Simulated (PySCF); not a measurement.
Gas-phase reaction: 2 H₂SiO + 4 C₃H₇ (i-propyl) = 2 (CH₃)₂SiH₂ + C₄H₁₀ (isobutane) + 2 CH₃CO (acetyl)

Computed with PySCF and rigid-rotor harmonic-oscillator thermochemistry at 1 bar. † marks an energy on the PBE0/def2-TZVP geometry and frequencies; other levels use their own. CCSD(T) freezes the core. 6-31G* has spherical d functions here. Open shells (unrestricted): C₃H₇ (i-propyl) (multiplicity 2), CH₃CO (acetyl) (multiplicity 2); the rest are closed-shell singlets. H₂SiO: computed as isolated molecules; such fragments, hydroxides, amides, oligomers or adducts are transient or little studied in the gas. CCSD(T) isn't extrapolated to the basis-set limit. Warning, large T1 diagnostic: H₂SiO (CCSD(T)/def2-SVP†).

HF/6-31G* gives ΔH°(298 K) = -410 kJ.

Task: What do BLYP/def2-TZVP†, CCSD(T)/def2-SVP†, M06-2X/def2-TZVP† give?

Result: BLYP/def2-TZVP†: -428 kJ; CCSD(T)/def2-SVP†: -519 kJ; M06-2X/def2-TZVP†: -490 kJ. For scale, ΔH°(298 K) is -410 kJ at this level, -501 kJ at ωB97M-V/def2-TZVP†, and runs from -527 to 11 kJ over the 18 levels computed († marks an energy on the PBE0/def2-TZVP geometry).
